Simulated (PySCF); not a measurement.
Gas-phase reaction: 3 SiH4 + 2 C3H4 (propyne) ⇌ (CH3)2SiH2 + 2 vinylsilane

Method: PySCF energies (xtb for GFN2) plus ideal-gas RRHO corrections (1 bar). † marks an energy on the PBE0/def2-TZVP geometry and frequencies; other levels use their own. 6-31G* has spherical d functions here. All species are closed-shell singlets. B3LYP is the form with VWN-RPA correlation. The harmonic model lacks anharmonicity and excited electronic states, which grow with temperature; levels with a mode under 35 cm⁻¹ are left out. Internal rotation in (CH3)2SiH2, vinylsilane is treated as a harmonic vibration of one conformer, which makes the entropy rough.

| level | ΔE electronic, kJ | ΔH°(298 K), kJ | ΔS°(298 K), J/K | ΔG°(1800 K), kJ |
|---|---|---|---|---|
| B3LYP/6-31G* | -393 | -351 | -240 | 62 |
| BLYP/def2-TZVP† | -345 | -304 | -238 | 100 |
| GFN2-xTB | -155 | -114 | -228 | 276 |
| HF/6-31G* | -370 | -328 | -239 | 80 |
| M06-2X/def2-TZVP† | -405 | -364 | -238 | 40 |
| PBE/def2-SVP | -408 | -368 | -237 | 34 |
| PBE0/def2-QZVP† | -429 | -389 | -238 | 16 |
| PBE0/def2-SVP† | -431 | -390 | -238 | 14 |
| PBE0/def2-TZVP | -427 | -387 | -238 | 18 |
| ωB97M-V/def2-TZVP† | -415 | -375 | -238 | 30 |
ΔH° is lowest at PBE0/def2-SVP† and highest at GFN2-xTB. No reference value is set beside these.
